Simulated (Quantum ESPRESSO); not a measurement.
## Electric field gradients in Rb₂TiCl₆

```
Rb2TiCl6
1.0
    0.00000     4.99644     4.99644
    4.99644     0.00000     4.99644
    4.99644     4.99644     0.00000
Rb Ti Cl
2 1 6
Direct
  0.25000   0.25000   0.25000
  0.75000   0.75000   0.75000
  0.00000   0.00000   0.00000
  0.76470   0.76470   0.23530
  0.23530   0.23530   0.76470
  0.23530   0.76470   0.76470
  0.76470   0.23530   0.23530
  0.76470   0.23530   0.76470
  0.23530   0.76470   0.23530
```
Geometry: a computed entry of the Materials Project; it was not checked against measured cells. It is Rb2TiCl6 in Fm-3m; whether this form has been observed was not checked. Stability against distortions was not tested. The run has no spin polarisation.

Principal values are ordered |Vxx| ≤ |Vyy| ≤ |Vzz|, η = (Vxx − Vyy)/Vzz, and C_Q = eQVzz/h is given by its size. Cores are frozen. Against all-electron runs on small test molecules, this scheme's |Vzz| missed by −3 to −9 % on Cl.

Quadrupole moments taken as inputs (sizes, barn, from the tables of PySCF and pymatgen): ⁸⁵Rb 0.276, ⁴⁷Ti 0.302, ³⁵Cl 0.0817.

### Question
What do the calculations give at each independent site (field gradients by the PAW reconstruction of the field gradient on a scalar-relativistic PBE ground state (a modified build of Quantum ESPRESSO, JTH datasets), 25 Ha, k-mesh 4×4×4 through Γ)?

### Answer
```tsv
site	site symmetry	Vzz (a.u.)	η_Q	∣C_Q∣ (MHz)
Rb (atoms 1, 2)	-43m	0	–	0 (⁸⁵Rb)
Ti (atom 3)	m-3m	0	–	0 (⁴⁷Ti)
Cl (atoms 4, 5, 6, 7, 8, 9)	4mm	0.738	0.00	14.2 (³⁵Cl)
```
